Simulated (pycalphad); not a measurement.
Computed with pycalphad from the COST 507 light-alloy database (1999), at 1 atm. The database dates from 1999; later assessments differ in places, in temperatures and in the compounds included. Phase fractions are per mole of atoms.

Give the equilibrium state of Al-3.17W (at.%) at 652 °C.


```
T = 925.00 K, P = 101325 Pa, N = 1 mol of atoms
G = -39151 J/mol, H = 15820 J/mol, S = 59.43 J/(mol K)  (SER reference)
chemical potentials (J/mol): Al -37344, W -94359
phase             fraction      x(Al)       x(W)
FCC_A1              0.5900     0.9997    0.00028
AL12W               0.4100     0.9231     0.0769
```

Give the equilibrium state of Al-3.17W (at.%) at 852 °C.


```
T = 1125.00 K, P = 101325 Pa, N = 1 mol of atoms
G = -53387 J/mol, H = 31149 J/mol, S = 75.14 J/(mol K)  (SER reference)
chemical potentials (J/mol): Al -52134, W -91664
phase             fraction      x(Al)       x(W)
LIQUID              0.8192     0.9981     0.0019
AL5W                0.1808     0.8333     0.1667
```

Database names, with the compositions (at.%) that they take in these runs: AL5W: Al 83 W 17; AL12W: Al 92 W 8. FCC_A1 is fcc.
